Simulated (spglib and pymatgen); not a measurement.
## Hf2SnC in P6₃/mmc

Space group P6₃/mmc (No. 194); a = 3.3268 Å, b = 3.3268 Å, c = 14.4163 Å, α = 90.00°, β = 90.00°, γ = 120.00°

```tsv
atom	site	symmetry	x	y	z
Hf	4f	3m.	0.3333	0.6667	0.0844
Sn	2d	-6m2	0.6667	0.3333	0.2500
C	2a	-3m.	0.0000	0.0000	0.0000
```

Q: Describe the stacking of atomic layers parallel to (101) and the surface mesh of an ideal cut.

A: Surface mesh 3.327 Å × 14.795 Å, angle 96.5°, area 48.91 Å². The stacking repeats (up to a lateral shift) every 2.825 Å. Layers (atoms within 0.1 Å grouped), per mesh:

| layer | height (Å) | atoms | gap to next (Å) |
|---|---|---|---|
| 1 | 0.00 | Hf | 0.47 |
| 2 | 0.47 | Hf | 0.23 |
| 3 | 0.70 | C | 0.23 |
| 4 | 0.94 | Hf | 0.47 |
| 5 | 1.41 | Hf | 0.47 |
| 6 | 1.88 | Sn | 0.24 |
| 7 | 2.12 | C | 0.24 |
| 8 | 2.35 | Sn | 0.47 |

The structure is the DFT-relaxed one (GGA, GGA+U or r2SCAN) of Materials Project entry mp-4893. (spglib and pymatgen; tolerance 0.01 Å.)
